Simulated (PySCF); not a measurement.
C3H7BO2, SMILES C1CB(O1)OC. Coordinates come from a PBE-D3(BJ)/def2-SVP optimisation. This is a generated structure with no PubChem entry under its InChIKey; it may be hypothetical. Other conformers were not sampled.

Computed with PySCF with PBE-D3(BJ)/def2-SVP.

Harmonic wavenumbers (cm⁻¹): 87, 123, 183, 187, 395, 446, 571, 756, 813, 902, 939, 956, 1045, 1096, 1130, 1131, 1146, 1153, 1183, 1318, 1362, 1394, 1418, 1426, 1442, 1528, 2946, 2974, 3021, 3035, 3036, 3041, 3083. Rotational constants (GHz): 9.221, 2.404, 1.980; symmetry number 1.

Work out the zero-point energy and the ideal-gas rigid-rotor harmonic-oscillator thermochemistry at 298.15 K and 1 atm.

ZPE = ½ Σ hcν = ½ × 45266 cm⁻¹ = 270.75 kJ/mol. H − E(el) = 290.91 kJ/mol. Entropy in J/(mol K): translation 164.28, rotation 110.44, vibration 62.61, total 337.33. G − E(el) = 190.33 kJ/mol. Cp = 103.67 J/(mol K). Modes under 150 cm⁻¹ make the vibrational entropy uncertain.
